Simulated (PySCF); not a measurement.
Ligand exchange on a metal centre used in film growth or etching (Zr N(CH3)2-Br). All species are isolated molecules in the gas phase. One relaxed conformer stands for each flexible species; it need not be the lowest.

The HOMO from two functionals at the same geometries (PBE-D3(BJ)/def2-SVP), both in PySCF: PBE-D3(BJ)/def2-TZVP and B3LYP-D3(BJ)/def2-TZVP. B3LYP has the VWN-RPA correlation part, as in Gaussian. 

```tsv
species	PBE-D3(BJ)/def2-TZVP (eV)	B3LYP-D3(BJ)/def2-TZVP (eV)
1 of 4 N(CH3)2 replaced by Br ([Zr(N(CH3)2)3(Br)])	-5.26	-6.29
2 of 4 N(CH3)2 replaced by Br ([Zr(N(CH3)2)2(Br)2])	-5.63	-6.64
3 of 4 N(CH3)2 replaced by Br ([Zr(N(CH3)2)(Br)3])	-6.16	-7.18
4 of 4 N(CH3)2 replaced by Br ([Zr(Br)4])	-7.66	-8.63
```

Over these rows, drawn at random from the members with no instability flagged (it was tested for open shells, ions and some series alone), PBE minus B3LYP-D3(BJ): mean +1.01 eV, from +0.97 eV to +1.04 eV.
